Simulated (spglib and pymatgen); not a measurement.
Space group Pnma (No. 62); a = 10.7512 Å, b = 7.4312 Å, c = 6.5417 Å, α = β = γ = 90.00°

| atom | site | symmetry | x | y | z |
|---|---|---|---|---|---|
| K | 8d | 1 | 0.1703 | 0.0039 | 0.5346 |
| Eu | 4c | .m. | 0.0019 | 0.2500 | 0.0605 |
| F | 4c | .m. | 0.3025 | 0.2500 | 0.3339 |
| F | 4c | .m. | 0.1715 | 0.2500 | 0.8632 |
| F | 4c | .m. | 0.0099 | 0.2500 | 0.4044 |
| F | 8d | 1 | 0.0822 | 0.5310 | 0.1492 |

All F atoms are moved by 0.15 Å along [001], the rest is kept.

Problem. What space group results, and how do the sites split?

Solution. Orthorhombic, point group mm2 (order 4, from 8), Pearson symbol oP32. (No energy is implied.) Sites in one of the equivalent settings:

Space group Pmn2₁ (No. 31); a = 7.4312 Å, b = 10.7512 Å, c = 6.5417 Å, α = β = γ = 90.00°

```tsv
atom	site	symmetry	x	y	z
K	4b	1	0.2539	0.5797	0.4654
K	4b	1	0.2539	0.0797	0.0346
Eu	2a	m..	0.0000	0.2519	0.4395
Eu	2a	m..	0.0000	0.7519	0.0605
F	2a	m..	0.0000	0.5525	0.1432
F	2a	m..	0.0000	0.0525	0.3109
F	2a	m..	0.0000	0.4215	0.6139
F	2a	m..	0.5000	0.0785	0.3402
F	2a	m..	0.0000	0.2599	0.0726
F	2a	m..	0.0000	0.7599	0.3815
F	4b	1	0.2810	0.3322	0.3278
F	4b	1	0.2190	0.1678	0.6263
```

Structure: Materials Project mp-1212263, relaxed with DFT. Worked out with spglib and pymatgen to 0.01 Å.
